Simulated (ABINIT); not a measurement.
**Input and output of a self-consistent single point for BaF2 (Fm-3m, 3 atoms in the cell) (ABINIT)**

Computed with PBE, norm-conserving pseudopotentials (PseudoDojo nc-sr-05 PBE standard) (plane waves; ABINIT).

Input:

```
# BaF2, PseudoDojo nc-sr-05 PBE standard
pp_dirpath "./"
pseudos "Ba.upf, F.upf"
acell 3*1.0
rprim
        -0.0000000000    5.8405765334    5.8405765334
         5.8405765334   -0.0000000000    5.8405765334
         5.8405765334    5.8405765334   -0.0000000000
natom 3
ntypat 2
znucl 56 9
typat 1 2 2
xcart
         0.0000000000    0.0000000000    0.0000000000
         2.9202882667    2.9202882667    2.9202882667
         8.7608648001    8.7608648001    8.7608648001
ecut 42
occopt 3
tsmear 0.00036749
nband 17
kptopt 1
ngkpt 3 3 3
nshiftk 1
shiftk 0 0 0
nstep 50
tolvrs 1.0e-12
prtwf 0
prtden 0
```

Output, abridged:

```
 Symmetries : space group Fm -3 m (#225); Bravais cF (face-center cubic)

 -outvars: echo values of preprocessed input variables --------
            acell      1.0000000000E+00  1.0000000000E+00  1.0000000000E+00 Bohr
             ecut      4.20000000E+01 Hartree
              ixc     -101130
         kptrlatt        3    0    0      0    3    0      0    0    3
          kptrlen      2.47794676E+01
            natom           3
            nband          17
            ngfft          50      50      50
             nkpt           4
            nstep          50
             nsym          48
           ntypat           2
           occopt           3
            rprim     -0.0000000000E+00  5.8405765334E+00  5.8405765334E+00
                       5.8405765334E+00 -0.0000000000E+00  5.8405765334E+00
                       5.8405765334E+00  5.8405765334E+00 -0.0000000000E+00
          spgroup         225
           tolvrs      1.00000000E-12
           tsmear      3.67490000E-04 Hartree
            typat      1  2  2
             xred      0.0000000000E+00  0.0000000000E+00  0.0000000000E+00
                       2.5000000000E-01  2.5000000000E-01  2.5000000000E-01
                       7.5000000000E-01  7.5000000000E-01  7.5000000000E-01
            znucl       56.00000    9.00000

== DATASET  1 ==================================================================

 Real(R)+Recip(G) space primitive vectors, cartesian coordinates (Bohr,Bohr^-1):
 R(1)=  0.0000000  5.8405765  5.8405765  G(1)= -0.0856080  0.0856080  0.0856080
 R(2)=  5.8405765  0.0000000  5.8405765  G(2)=  0.0856080 -0.0856080  0.0856080
 R(3)=  5.8405765  5.8405765  0.0000000  G(3)=  0.0856080  0.0856080 -0.0856080
 Unit cell volume ucvol=  3.9847140E+02 bohr^3
 Angles (23,13,12)=  6.00000000E+01  6.00000000E+01  6.00000000E+01 degrees

 getcut: wavevector=  0.0000  0.0000  0.0000  ngfft=  50  50  50
         ecut(hartree)=     42.000   => boxcut(ratio)=   2.07579

12 -101130 3 -1 1950                          pspcod,pspxc,lmax,lloc,mmax
     nproj     2     2     2     2

12 -101130 2 -1 832                           pspcod,pspxc,lmax,lloc,mmax
     nproj     2     2     1     0

   7.90156759E+02                                ecore*ucvol(ha*bohr**3)

_setup2: Arith. and geom. avg. npw (full set) are    5182.185    5182.101

--- !BeginCycle
solver: {iscf: 7, nstep: 50, nline: 4, wfoptalg: 0, }
tolerances: {tolvrs: 1.00E-12, }
...

     iter   Etot(hartree)      deltaE(h)  residm     vres2
 ETOT  1  -77.386693266916    -7.739E+01 5.794E-02 6.289E+02
 ETOT  2  -77.391779595902    -5.086E-03 1.175E-03 7.394E+02
 ETOT  3  -77.564505159351    -1.727E-01 3.767E-03 2.243E+01
 ETOT  4  -77.568214014132    -3.709E-03 4.453E-04 9.423E-01
 ETOT  5  -77.568294667914    -8.065E-05 4.536E-04 4.673E-02
 ETOT  6  -77.568296277075    -1.609E-06 1.609E-04 4.517E-03
   [... 3 lines left out ...]
 ETOT 10  -77.568296404250    -1.060E-11 3.708E-05 7.509E-08
 ETOT 11  -77.568296404267    -1.644E-11 2.565E-05 1.664E-09
 ETOT 12  -77.568296404267     3.553E-13 1.981E-05 2.582E-10
 ETOT 13  -77.568296404262     4.363E-12 1.378E-05 6.653E-12
 ETOT 14  -77.568296404263    -3.837E-13 1.101E-05 1.419E-14

 At SCF step   14       vres2   =  1.42E-14 < tolvrs=  1.00E-12 =>converged.

 Cartesian components of stress tensor (hartree/bohr^3)
  sigma(1 1)= -5.58087435E-05  sigma(3 2)=  0.00000000E+00
  sigma(2 2)= -5.58087435E-05  sigma(3 1)=  0.00000000E+00
  sigma(3 3)= -5.58087435E-05  sigma(2 1)=  0.00000000E+00

 ----iterations are completed or convergence reached----

 reduced coordinates (array xred) for    3 atoms
       0.000000000000      0.000000000000      0.000000000000
       0.250000000000      0.250000000000      0.250000000000
       0.750000000000      0.750000000000      0.750000000000
 cartesian forces (eV/Angstrom) at end:
    1     -0.00000000000000    -0.00000000000000    -0.00000000000000
    2      0.00000000000000    -0.00000000000000     0.00000000000000
    3     -0.00000000000000     0.00000000000000    -0.00000000000000
 frms,max,avg= 2.1899403E-26 3.7930878E-26   0.000E+00  0.000E+00  0.000E+00 e/A
 length scales=  1.000000000000  1.000000000000  1.000000000000 bohr
              =  0.529177208590  0.529177208590  0.529177208590 angstroms
 Fermi (or HOMO) energy (hartree) =   0.15994   Average Vxc (hartree)=  -0.32746
 Eigenvalues (hartree) for nkpt=   4  k points:
 kpt#   1, nband= 17, wtk=  0.03704, kpt=  0.0000  0.0000  0.0000 (reduced coord)
  -0.80650   -0.65668   -0.65402   -0.24848   -0.24848   -0.24848   -0.01778   -0.01778
  -0.01778    0.03351    0.03351    0.03351    0.29040    0.37994    0.37994    0.46127
   0.46128
      occupation numbers for kpt#   1
   2.00000    2.00000    2.00000    2.00000    2.00000    2.00000    2.00000    2.00000
   2.00000    2.00000    2.00000    2.00000    0.00000    0.00000    0.00000    0.00000
   0.00000
 prteigrs : prtvol=0 or 1, do not print more k-points.

--- !EnergyTerms
comment             : Components of total free energy in Hartree
kinetic             :  3.89948610572896E+01
hartree             :  2.09109661962287E+01
xc                  : -1.77657844789580E+01
Ewald energy        : -5.30400799437895E+01
psp_core            :  1.98296982729376E+00
local_psp           : -6.73450263456074E+01
non_local_psp       : -1.30620271671959E+00
internal            : -7.75682964042626E+01
'-kT*entropy'       :  3.76314544942326E-16
total_energy        : -7.75682964042626E+01
total_energy_eV     : -2.11074068882265E+03
band_energy         : -5.58742438947826E+00
...

-Cartesian components of stress tensor (GPa)         [Pressure=  1.6419E+00 GPa]
- sigma(1 1)= -1.64194964E+00  sigma(3 2)=  0.00000000E+00
- sigma(2 2)= -1.64194964E+00  sigma(3 1)=  0.00000000E+00
- sigma(3 3)= -1.64194964E+00  sigma(2 1)=  0.00000000E+00

 Calculation completed.
```

The run converged in 14 iterations.

The starting cell has typed, rounded lattice constants, without a prior relaxation at this level. Its lattice was rescaled by up to half a per cent.
